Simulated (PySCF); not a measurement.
Ga(H)(Et)(OH) (C2H7GaO), SMILES C[CH2][GaH][OH].

Geometry optimised at B3LYP-D3(BJ)/def2-SVP. The structure was generated by enumeration; whether it is a known compound was not checked. One conformer was computed; it need not be the lowest.

All values below come from PySCF with TDA-B3LYP/def2-SVPD.

Vertical excitations.  State labels are in the subgroup Cs.

Computed UV-visible absorptions:
| state | symmetry | energy (eV) | λ (nm) | f | main pairs |
|---|---|---|---|---|---|
| S1 | A" | 5.32 | 233 | 0.000 | HOMO→LUMO 99 % |
| S2 | A' | 6.27 | 198 | 0.033 | HOMO→LUMO+1 90 % |
| S3 | A" | 6.65 | 186 | 0.009 | HOMO−2→LUMO 99 % |
| S4 | A' | 6.77 | 183 | 0.039 | HOMO−1→LUMO 79 % |
| S5 | A" | 6.98 | 178 | 0.049 | HOMO−1→LUMO+1 95 % |
| S6 | A' | 7.12 | 174 | 0.020 | HOMO→LUMO+2 96 % |
| S7 | A' | 7.68 | 161 | 0.117 | HOMO→LUMO+3 51 %, HOMO−3→LUMO 32 %, HOMO−2→LUMO+1 10 % |
| S8 | A' | 7.72 | 161 | 0.171 | HOMO−2→LUMO+1 59 %, HOMO→LUMO+4 17 %, HOMO→LUMO+3 12 % |
| S9 | A' | 7.90 | 157 | 0.175 | HOMO−3→LUMO 60 %, HOMO→LUMO+3 26 % |
| S10 | A' | 7.94 | 156 | 0.014 | HOMO→LUMO+4 72 %, HOMO−2→LUMO+1 16 % |
| T1 | A" | 5.01 | 248 | 0 | HOMO→LUMO 99 % |
| T2 | A' | 5.73 | 216 | 0 | HOMO−1→LUMO 96 % |
| T3 | A' | 5.78 | 214 | 0 | HOMO→LUMO+1 88 % |
| T4 | A" | 6.26 | 198 | 0 | HOMO−2→LUMO 96 % |
Triplets are in the Tamm–Dancoff approximation.
